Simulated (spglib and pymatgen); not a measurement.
## TmTl₃ in Pm-3m

Space group Pm-3m (No. 221); a = 4.6952 Å, b = 4.6952 Å, c = 4.6952 Å, α = 90.00°, β = 90.00°, γ = 90.00°

| atom | site | symmetry | x | y | z |
|---|---|---|---|---|---|
| Tm | 1a | m-3m | 0.0000 | 0.0000 | 0.0000 |
| Tl | 3c | 4/mm.m | 0.0000 | 0.5000 | 0.5000 |

Question: Generate every atomic position in the conventional cell.

Answer: 4 atoms, in fractional coordinates:

| atom | x | y | z |
|---|---|---|---|
| Tm | 0.0000 | 0.0000 | 0.0000 |
| Tl | 0.0000 | 0.5000 | 0.5000 |
| Tl | 0.5000 | 0.0000 | 0.5000 |
| Tl | 0.5000 | 0.5000 | 0.0000 |

The structure is the DFT-relaxed one (GGA, GGA+U or r2SCAN) of Materials Project entry mp-817. (spglib and pymatgen; tolerance 0.01 Å.)
